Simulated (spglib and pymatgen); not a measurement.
Si₃Os₂: a form to analyse

Space group Pbcn (No. 60); a = 11.1951 Å, b = 8.9656 Å, c = 5.5978 Å, α = β = γ = 90.00°

```json
[
 {"atom": "Si", "site": "8d", "symmetry": "1", "x": "0.1312", "y": "0.3951", "z": "0.1031"},
 {"atom": "Si", "site": "8d", "symmetry": "1", "x": "0.1809", "y": "0.0633", "z": "0.9106"},
 {"atom": "Si", "site": "8d", "symmetry": "1", "x": "0.4255", "y": "0.2957", "z": "0.0582"},
 {"atom": "Os", "site": "4c", "symmetry": ".2.", "x": "0.0000", "y": "0.5770", "z": "0.2500"},
 {"atom": "Os", "site": "4c", "symmetry": ".2.", "x": "0.0000", "y": "0.0371", "z": "0.2500"},
 {"atom": "Os", "site": "8d", "symmetry": "1", "x": "0.2448", "y": "0.1872", "z": "0.2626"}
]
```

Primitive lattice vectors (Å):
```
11.1951   0.0000   0.0000
 0.0000   8.9656   0.0000
 0.0000   0.0000   5.5978
```

Problem. Compute the reciprocal basis b1, b2, b3 (a_i·b_j = 2π δ_ij).

Solution. rows in 1/Å:
```
0.5612  0.0000  0.0000
0.0000  0.7008  0.0000
0.0000  0.0000  1.1224
```

Zone volume 0.4415 Å⁻³.

Problem. Reduce the Γ-centred 3×4×6 Monkhorst–Pack mesh by symmetry and time reversal: how many points are left?

Solution. 24 of 72.

Structure: Materials Project mp-16608, relaxed with DFT. Worked out with spglib and pymatgen to 0.01 Å.
